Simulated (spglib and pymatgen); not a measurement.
## Nd$_{2}$CuGe$_{6}$ in Amm2

Space group Amm2 (No. 38); a = 4.1639 Å, b = 4.1137 Å, c = 21.9320 Å, α = β = γ = 90.00°

```csv
atom,site,symmetry,x,y,z
Nd,2a,mm2,0.0000,0.0000,0.0031
Nd,2a,mm2,0.0000,0.0000,0.6700
Cu,2b,mm2,0.5000,0.5000,0.7262
Ge,2a,mm2,0.0000,0.0000,0.2840
Ge,2a,mm2,0.0000,0.0000,0.3973
Ge,2b,mm2,0.5000,0.5000,0.0491
Ge,2b,mm2,0.5000,0.5000,0.6182
Ge,2b,mm2,0.5000,0.5000,0.3986
Ge,2b,mm2,0.5000,0.5000,0.2846
```

Task: Generate every atomic position in the conventional cell.

Result: 18 atoms, in fractional coordinates:

```json
[
 {"atom": "Nd", "x": "0.0000", "y": "0.0000", "z": "0.0031"},
 {"atom": "Nd", "x": "0.0000", "y": "0.5000", "z": "0.5031"},
 {"atom": "Nd", "x": "0.0000", "y": "0.0000", "z": "0.6700"},
 {"atom": "Nd", "x": "0.0000", "y": "0.5000", "z": "0.1700"},
 {"atom": "Cu", "x": "0.5000", "y": "0.0000", "z": "0.2262"},
 {"atom": "Cu", "x": "0.5000", "y": "0.5000", "z": "0.7262"},
 {"atom": "Ge", "x": "0.0000", "y": "0.0000", "z": "0.2840"},
 {"atom": "Ge", "x": "0.0000", "y": "0.5000", "z": "0.7840"},
 {"atom": "Ge", "x": "0.0000", "y": "0.0000", "z": "0.3973"},
 {"atom": "Ge", "x": "0.0000", "y": "0.5000", "z": "0.8973"},
 {"atom": "Ge", "x": "0.5000", "y": "0.0000", "z": "0.5491"},
 {"atom": "Ge", "x": "0.5000", "y": "0.5000", "z": "0.0491"},
 {"atom": "Ge", "x": "0.5000", "y": "0.0000", "z": "0.1182"},
 {"atom": "Ge", "x": "0.5000", "y": "0.5000", "z": "0.6182"},
 {"atom": "Ge", "x": "0.5000", "y": "0.0000", "z": "0.8986"},
 {"atom": "Ge", "x": "0.5000", "y": "0.5000", "z": "0.3986"},
 {"atom": "Ge", "x": "0.5000", "y": "0.0000", "z": "0.7846"},
 {"atom": "Ge", "x": "0.5000", "y": "0.5000", "z": "0.2846"}
]
```

Coordinates from mp-1092251 of the Materials Project (computed, not measured). By spglib and pymatgen, symprec 0.01 Å.
